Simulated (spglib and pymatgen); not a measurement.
**BaGdCrFeO6: a form to analyse**

BaGdCrFeO₆: cubic, a = 8.2900 Å, b = 8.2900 Å, c = 8.2900 Å, α = 90.00°, β = 90.00°, γ = 90.00°.

**Question.** Give the spacings of the planes (123) and (3 -1 2) and the angle between them.

**Answer.** d(123) = 2.216 Å, d(3 -1 2) = 2.216 Å, angle between normals 60.0°; both lie in the zone [1 1 -1].

**Question.** Compute d for (001) and (-2 3 -1) and their interplanar angle.

**Answer.** d(001) = 8.290 Å, d(-2 3 -1) = 2.216 Å, angle between normals 105.5°; both lie in the zone [-3 -2 0].

**Question.** Give the spacings of the planes (-1 2 3) and (0 3 -1) and the angle between them.

**Answer.** d(-1 2 3) = 2.216 Å, d(0 3 -1) = 2.622 Å, angle between normals 75.3°; both lie in the zone [-11 -1 -3].

The structure is the DFT-relaxed one (GGA, GGA+U or r2SCAN) of Materials Project entry mp-1518724. By spglib and pymatgen, symprec 0.01 Å.
